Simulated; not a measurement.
Input for C₂H₁₁FSi₃, SMILES [SiH3][C@@H]([SiH2]C[SiH3])F, B3LYP-D3(BJ)/def2-SVP.

Input for the program:
```yaml
crystal:
  periodic: [false, false, false]
  atoms:
    - {symbol: F, position_ang: [-2.06767312, 1.86558512, -0.01067913]}
    - {symbol: C, position_ang: [-1.50475343, 0.60801535, 0.26607455]}
    - {symbol: Si, position_ang: [-2.36742317, -0.66998997, -0.87000151]}
    - {symbol: Si, position_ang: [0.40032130, 0.80072510, 0.11805779]}
    - {symbol: C, position_ang: [1.20549836, -0.87201828, 0.49689902]}
    - {symbol: Si, position_ang: [3.10153280, -0.86696836, 0.41737160]}
    - {symbol: H, position_ang: [-1.77921369, 0.41213481, 1.30905595]}
    - {symbol: H, position_ang: [-1.94189128, -0.44141072, -2.24994189]}
    - {symbol: H, position_ang: [-3.81492010, -0.50476822, -0.74663058]}
    - {symbol: H, position_ang: [-1.96276202, -2.00091322, -0.41197215]}
    - {symbol: H, position_ang: [0.82569005, 1.82945304, 1.07432259]}
    - {symbol: H, position_ang: [0.69771539, 1.24111800, -1.24824893]}
    - {symbol: H, position_ang: [0.82705391, -1.61627769, -0.20403792]}
    - {symbol: H, position_ang: [0.89560942, -1.20680073, 1.48712721]}
    - {symbol: H, position_ang: [3.53384096, -0.50283787, -0.93215541]}
    - {symbol: H, position_ang: [3.63472451, 0.09586864, 1.38160065]}
    - {symbol: H, position_ang: [3.60670843, -2.20454968, 0.74316069]}
basis:
  gaussian:
    orbitals: def2-SVP
hamiltonian:
  xc: b3lyp
  dispersion: d3bj
relax: {f_tol: 0.002, max_steps: 200}
```

Log of the run:

```
WARN dft: RAYON_NUM_THREADS=2 ignored (pool sized by the plan → 2); use --threads N
Functional definition: B3LYP
integrals: 0.14 GiB planned
1584 factors; integrals over basis functions are off by at most 6.4e-4 eV
mean field: 1.02 GiB planned
mean field evaluation 1: about -28586.6757 eV, gradient 5.2e1 eV
mean field evaluation 2: about -28582.7419 eV, gradient 6.2e1 eV
mean field evaluation 4: about -28593.2250 eV, gradient 2.7e0 eV
mean field evaluation 8: about -28593.2481 eV, gradient 4.8e-2 eV
mean field -28593.24808157 eV, -1050.7824857980 hartree, gradient 2.2e-5 eV, S^2 0.000000; 0 other end points of the search recorded, 0 dependent functions left out
the calculation of the forces begins
reference -28593.24841841 eV, -1050.7824981766 hartree; 37, 37 occupied and 114, 114 virtual orbitals, 1584 factors
relax step   1: F+E_penalty+E_count = -28594.02951076 eV  Δ(F+E_penalty+E_count) = +0.000e0 eV  max|allowed force component| = 7.713e-1 eV/Å  Δτ_max = 0.0000 Å  (25 SCF iters, accepted)
these checks for a lower state are left out or cut short: starts, cluster_reference, orbital_swaps, neighbouring_geometries, increment
integrals: 0.14 GiB planned
1584 factors; integrals over basis functions are off by at most 6.9e-4 eV
mean field: 1.02 GiB planned
mean field evaluation 16: about -28593.3094 eV, gradient 3.1e0 eV
mean field -28593.33790868 eV, -1050.7857868836 hartree, gradient 6.4e-6 eV, S^2 0.000000; 0 other end points of the search recorded, 0 dependent functions left out
the calculation of the forces begins
reference -28593.33824626 eV, -1050.7857992891 hartree; 37, 37 occupied and 114, 114 virtual orbitals, 1584 factors
relax step   2: F+E_penalty+E_count = -28594.11617836 eV  Δ(F+E_penalty+E_count) = -8.667e-2 eV  max|allowed force component| = 2.309e-1 eV/Å  Δτ_max = 0.0463 Å  (27 SCF iters, accepted)
these checks for a lower state are left out or cut short: starts, cluster_reference, orbital_swaps, neighbouring_geometries, increment
integrals: 0.14 GiB planned
1584 factors; integrals over basis functions are off by at most 7.1e-4 eV
mean field: 1.02 GiB planned
mean field -28593.34384236 eV, -1050.7860049420 hartree, gradient 7.0e-6 eV, S^2 0.000000; 0 other end points of the search recorded, 0 dependent functions left out
the calculation of the forces begins
reference -28593.34418069 eV, -1050.7860173755 hartree; 37, 37 occupied and 114, 114 virtual orbitals, 1584 factors
relax step   3: F+E_penalty+E_count = -28594.12457518 eV  Δ(F+E_penalty+E_count) = -8.397e-3 eV  max|allowed force component| = 4.440e-2 eV/Å  Δτ_max = 0.0208 Å  (28 SCF iters, accepted)
these checks for a lower state are left out or cut short: starts, cluster_reference, orbital_swaps, neighbouring_geometries, increment
integrals: 0.14 GiB planned
1584 factors; integrals over basis functions are off by at most 7.1e-4 eV
mean field: 1.02 GiB planned
mean field evaluation 32: about -28593.3440 eV, gradient 1.8e-4 eV
mean field -28593.34398891 eV, -1050.7860103278 hartree, gradient 1.7e-5 eV, S^2 0.000000; 0 other end points of the search recorded, 0 dependent functions left out
the calculation of the forces begins
reference -28593.34432705 eV, -1050.7860227543 hartree; 37, 37 occupied and 114, 114 virtual orbitals, 1584 factors
relax step   4: F+E_penalty+E_count = -28594.12507352 eV  Δ(F+E_penalty+E_count) = -4.983e-4 eV  max|allowed force component| = 1.147e-2 eV/Å  Δτ_max = 0.0047 Å  (22 SCF iters, accepted)
these checks for a lower state are left out or cut short: starts, cluster_reference, orbital_swaps, neighbouring_geometries, increment
integrals: 0.14 GiB planned
1584 factors; integrals over basis functions are off by at most 7.1e-4 eV
mean field: 1.02 GiB planned
mean field -28593.34444742 eV, -1050.7860271777 hartree, gradient 6.9e-6 eV, S^2 0.000000; 0 other end points of the search recorded, 0 dependent functions left out
the calculation of the forces begins
reference -28593.34478552 eV, -1050.7860396027 hartree; 37, 37 occupied and 114, 114 virtual orbitals, 1584 factors
relax step   5: F+E_penalty+E_count = -28594.12552840 eV  Δ(F+E_penalty+E_count) = -4.549e-4 eV  max|allowed force component| = 9.376e-3 eV/Å  Δτ_max = 0.0380 Å  (27 SCF iters, accepted)
these checks for a lower state are left out or cut short: starts, cluster_reference, orbital_swaps, neighbouring_geometries, increment
integrals: 0.14 GiB planned
1584 factors; integrals over basis functions are off by at most 7.0e-4 eV
mean field: 1.02 GiB planned
mean field -28593.34471553 eV, -1050.7860370307 hartree, gradient 7.0e-6 eV, S^2 0.000000; 0 other end points of the search recorded, 0 dependent functions left out
the calculation of the forces begins
reference -28593.34505372 eV, -1050.7860494587 hartree; 37, 37 occupied and 114, 114 virtual orbitals, 1584 factors
relax step   6: F+E_penalty+E_count = -28594.12581503 eV  Δ(F+E_penalty+E_count) = -2.866e-4 eV  max|allowed force component| = 2.089e-2 eV/Å  Δτ_max = 0.0640 Å  (27 SCF iters, accepted)
these checks for a lower state are left out or cut short: starts, cluster_reference, orbital_swaps, neighbouring_geometries, increment
integrals: 0.14 GiB planned
1584 factors; integrals over basis functions are off by at most 7.0e-4 eV
mean field: 1.02 GiB planned
mean field -28593.34511752 eV, -1050.7860518035 hartree, gradient 6.8e-6 eV, S^2 0.000000; 0 other end points of the search recorded, 0 dependent functions left out
the calculation of the forces begins
reference -28593.34545584 eV, -1050.7860642364 hartree; 37, 37 occupied and 114, 114 virtual orbitals, 1584 factors
relax step   7: F+E_penalty+E_count = -28594.12592440 eV  Δ(F+E_penalty+E_count) = -1.094e-4 eV  max|allowed force component| = 1.054e-2 eV/Å  Δτ_max = 0.0103 Å  (23 SCF iters, accepted)
these checks for a lower state are left out or cut short: starts, cluster_reference, orbital_swaps, neighbouring_geometries, increment
integrals: 0.14 GiB planned
1584 factors; integrals over basis functions are off by at most 7.0e-4 eV
mean field: 1.02 GiB planned
mean field -28593.34555705 eV, -1050.7860679560 hartree, gradient 2.0e-5 eV, S^2 0.000000; 0 other end points of the search recorded, 0 dependent functions left out
the calculation of the forces begins
reference -28593.34589555 eV, -1050.7860803955 hartree; 37, 37 occupied and 114, 114 virtual orbitals, 1584 factors
relax step   8: F+E_penalty+E_count = -28594.12599429 eV  Δ(F+E_penalty+E_count) = -6.988e-5 eV  max|allowed force component| = 2.093e-3 eV/Å  Δτ_max = 0.0147 Å  (23 SCF iters, accepted)
these checks for a lower state are left out or cut short: starts, cluster_reference, orbital_swaps, neighbouring_geometries, increment
integrals: 0.14 GiB planned
1584 factors; integrals over basis functions are off by at most 7.0e-4 eV
mean field: 1.02 GiB planned
mean field evaluation 64: about -28593.3457 eV, gradient 2.1e-4 eV
mean field -28593.34572213 eV, -1050.7860740224 hartree, gradient 2.1e-5 eV, S^2 0.000000; 0 other end points of the search recorded, 0 dependent functions left out
the calculation of the forces begins
reference -28593.34606068 eV, -1050.7860864639 hartree; 37, 37 occupied and 114, 114 virtual orbitals, 1584 factors
relax step   9: F+E_penalty+E_count = -28594.12600563 eV  Δ(F+E_penalty+E_count) = -1.134e-5 eV  max|allowed force component| = 1.937e-3 eV/Å  Δτ_max = 0.0096 Å  (22 SCF iters, accepted)
these checks for a lower state are left out or cut short: starts, cluster_reference, orbital_swaps, neighbouring_geometries, increment
integrals: 0.14 GiB planned
1584 factors; integrals over basis functions are off by at most 7.0e-4 eV
mean field: 1.02 GiB planned
mean field -28593.34578569 eV, -1050.7860763584 hartree, gradient 8.3e-5 eV, S^2 0.000000; 0 other end points of the search recorded, 0 dependent functions left out
the calculation of the forces begins
reference -28593.34612426 eV, -1050.7860888004 hartree; 37, 37 occupied and 114, 114 virtual orbitals, 1584 factors
relax step  10: F+E_penalty+E_count = -28594.12600909 eV  Δ(F+E_penalty+E_count) = -3.460e-6 eV  max|allowed force component| = 1.861e-3 eV/Å  Δτ_max = 0.0045 Å  (19 SCF iters, accepted)
integrals: 0.14 GiB planned
1584 factors; integrals over basis functions are off by at most 7.0e-4 eV
mean field: 1.02 GiB planned
mean field -28593.34578569 eV, -1050.7860763584 hartree, gradient 8.3e-5 eV, S^2 0.000000; 1 other end points of the search recorded, 0 dependent functions left out
the calculation of the forces begins
reference -28593.34612426 eV, -1050.7860888004 hartree; 37, 37 occupied and 114, 114 virtual orbitals, 1584 factors
Total energy: -28594.12634765 eV, -1050.8147614812 hartree
Atom 0 at    -2.069844     1.895648     0.001566 Å, force     0.000428     0.000302     0.000465 eV/Å
Atom 1 at    -1.515262     0.623979     0.276842 Å, force     0.000007    -0.000377    -0.000589 eV/Å
Atom 2 at    -2.373246    -0.633246    -0.867457 Å, force    -0.000073    -0.000123     0.000051 eV/Å
Atom 3 at     0.377962     0.771325     0.096760 Å, force    -0.000515     0.000869     0.001038 eV/Å
Atom 4 at     1.205366    -0.871519     0.513677 Å, force    -0.000618     0.000312    -0.001861 eV/Å
Atom 5 at     3.093671    -0.872230     0.443285 Å, force     0.001426    -0.000730     0.001600 eV/Å
Atom 6 at    -1.754402     0.368524     1.327400 Å, force    -0.000137     0.000031    -0.000347 eV/Å
Atom 7 at    -2.034689    -0.330502    -2.285852 Å, force    -0.000188    -0.000194     0.000623 eV/Å
Atom 8 at    -3.848823    -0.559810    -0.680147 Å, force    -0.000065    -0.000236    -0.000420 eV/Å
Atom 9 at    -1.893534    -2.006043    -0.528701 Å, force    -0.000028     0.000330     0.000049 eV/Å
Atom 10 at     0.852512     1.847406     1.013051 Å, force     0.000528    -0.000126    -0.000176 eV/Å
Atom 11 at     0.686039     1.165470    -1.307210 Å, force    -0.000102    -0.000372     0.000170 eV/Å
Atom 12 at     0.833887    -1.645687    -0.180310 Å, force     0.000272    -0.000141     0.000187 eV/Å
Atom 13 at     0.896342    -1.180256     1.528183 Å, force     0.000020    -0.000043    -0.000049 eV/Å
Atom 14 at     3.556525    -0.493814    -0.923826 Å, force    -0.000484    -0.000006     0.000137 eV/Å
Atom 15 at     3.644826     0.111697     1.420238 Å, force    -0.000396     0.000749    -0.000532 eV/Å
Atom 16 at     3.632728    -2.224579     0.772505 Å, force    -0.000076    -0.000246    -0.000349 eV/Å
Dipole moment:     0.039435    -0.373526     0.154074 e Å
```

The calculation finished and met its thresholds.
